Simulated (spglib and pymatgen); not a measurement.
Space group Fm-3m (No. 225); a = b = c = 11.860 Å, α = β = γ = 90.00°

```json
[
 {"atom": "Zr", "site": "24e", "symmetry": "4m.m", "x": "0.0000", "y": "0.0000", "z": "0.2933"},
 {"atom": "Al", "site": "4a", "symmetry": "m-3m", "x": "0.0000", "y": "0.0000", "z": "0.0000"},
 {"atom": "Al", "site": "24d", "symmetry": "m.mm", "x": "0.0000", "y": "0.2500", "z": "0.2500"},
 {"atom": "Cu", "site": "32f", "symmetry": ".3m", "x": "0.1195", "y": "0.1195", "z": "0.1195"},
 {"atom": "Cu", "site": "32f", "symmetry": ".3m", "x": "0.3284", "y": "0.3284", "z": "0.3284"}
]
```

Problem. Decompose the zone-centre vibrations into irreducible representations and say which are IR or Raman active.

Solution. Point group m-3m, 29 atoms in the primitive cell, 87 modes. Γ = 3A1g + 3Eg + 3T1g + 5T2g + 3A2u + 3Eu + 10T1u + 5T2u. Acoustic: T1u. IR active: 9T1u. Raman active: 3A1g + 3Eg + 5T2g. Silent: 3T1g + 3A2u + 3Eu + 5T2u. (Labels as in phonopy's character tables, standard setting.)

Problem. State what symmetry allows for the dielectric, piezoelectric and elastic tensors.

Solution. 
```
Property                                                                                Value
------------------------  -------------------------------------------------------------------
Point group                                                                              m-3m
Centre of inversion                                                                       yes
Chiral (Sohncke) group                                                                     no
Spontaneous polarisation                                                            forbidden
Dielectric tensor                                       1 independent; non-zero ε11, ε22, ε33
Piezoelectric tensor                                                                 all zero
Elastic tensor            3 independent; non-zero C11, C12, C13, C22, C23, C33, C44, C55, C66
```

(Cartesian frame: a along x, b in the xy plane; Voigt indices.)

Structure: Materials Project mp-1193200, relaxed with DFT. By spglib and pymatgen, symprec 0.01 Å.
